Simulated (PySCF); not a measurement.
Gas-phase reaction: 5 CH2Cl2 ⇌ 2 CCl4 + 2 HCl + C3H8

Method: PySCF energies plus ideal-gas RRHO corrections (1 bar). Table values come from the NASA 1993 polynomials. † marks an energy on the PBE0/def2-TZVP geometry and frequencies. All species are closed-shell singlets. B3LYP is the form with VWN-RPA correlation. The harmonic model lacks anharmonicity and excited electronic states, which grow with temperature; levels with a mode under 35 cm⁻¹ are left out. Internal rotation in C3H8 is treated as a harmonic vibration of one conformer, which makes the entropy rough.

ΔH° and ΔS° at 298 K: table -4 kJ, -88 J/K; B3LYP/def2-TZVP† 35 kJ, -89 J/K; BLYP/def2-TZVP† 33 kJ, -89 J/K; PBE0/def2-QZVP† 20 kJ, -89 J/K; PBE0/def2-SVP† -21 kJ, -89 J/K; r2SCAN/def2-TZVP† 3 kJ, -89 J/K.

Problem. With the heat capacities included, give log10 K at 500, 800, 1000, 1200, 1600 K for each.

Solution. 
| T (K) | table | B3LYP/def2-TZVP† | BLYP/def2-TZVP† | PBE0/def2-QZVP† | PBE0/def2-SVP† | r2SCAN/def2-TZVP† |
|---|---|---|---|---|---|---|
| 500 | -3.9 | -8.1 | -7.8 | -6.5 | -2.3 | -4.7 |
| 800 | -3.7 | -6.3 | -6.1 | -5.3 | -2.7 | -4.2 |
| 1000 | -3.5 | -5.6 | -5.5 | -4.8 | -2.7 | -3.9 |
| 1200 | -3.4 | -5.2 | -5.0 | -4.5 | -2.7 | -3.7 |
| 1600 | -3.2 | -4.5 | -4.4 | -4.0 | -2.7 | -3.5 |
Ten kJ in ΔG° is worth 1.04 decades in K at 500 K and 0.33 at 1600 K. Holding ΔH° and ΔS° at their 298 K values would give -4.5 (table), -5.8 (B3LYP/def2-TZVP†), -5.7 (BLYP/def2-TZVP†) at 1600 K.
